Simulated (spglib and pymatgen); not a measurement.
Space group R-3m, hexagonal axes (No. 166); a = b = 3.534 Å, c = 28.856 Å, α = β = 90.00°, γ = 120.00°

```
atom  site  symmetry       x       y       z
----  ----  --------  ------  ------  ------
Zr      6c        3m  0.0000  0.0000  0.2071
Br      6c        3m  0.0000  0.0000  0.3942
```

Problem. Which reflections appear in the electron diffraction pattern down [1 -1 0]?

Solution. one of each Friedel pair, out to 0.73 1/Å (kinematic intensities, thin crystal, no double diffraction; above 0.5 % of the strongest):

| hkl | g (1/Å) | d (Å) | I (%) |
|---|---|---|---|
| 003 | 0.104 | 9.619 | 57 |
| 006 | 0.208 | 4.809 | 28 |
| 009 | 0.312 | 3.206 | 0.9 |
| 0 0 12 | 0.416 | 2.405 | 65 |
| 0 0 15 | 0.520 | 1.924 | 80 |
| 110 | 0.566 | 1.767 | 100 |
| 113 | 0.575 | 1.738 | 3.8 |
| 1 1 -3 | 0.575 | 1.738 | 3.8 |
| 116 | 0.603 | 1.659 | 7.0 |
| 1 1 -6 | 0.603 | 1.659 | 7.0 |
| 0 0 18 | 0.624 | 1.603 | 7.6 |
| 119 | 0.646 | 1.548 | 0.6 |
| 1 1 -9 | 0.646 | 1.548 | 0.6 |
| 1 1 12 | 0.702 | 1.424 | 22 |
| 1 1 -12 | 0.702 | 1.424 | 22 |
| 0 0 21 | 0.728 | 1.374 | 9.0 |

Structure: Materials Project mp-504594, relaxed with DFT. Analysis: spglib and pymatgen, 0.01 Å.
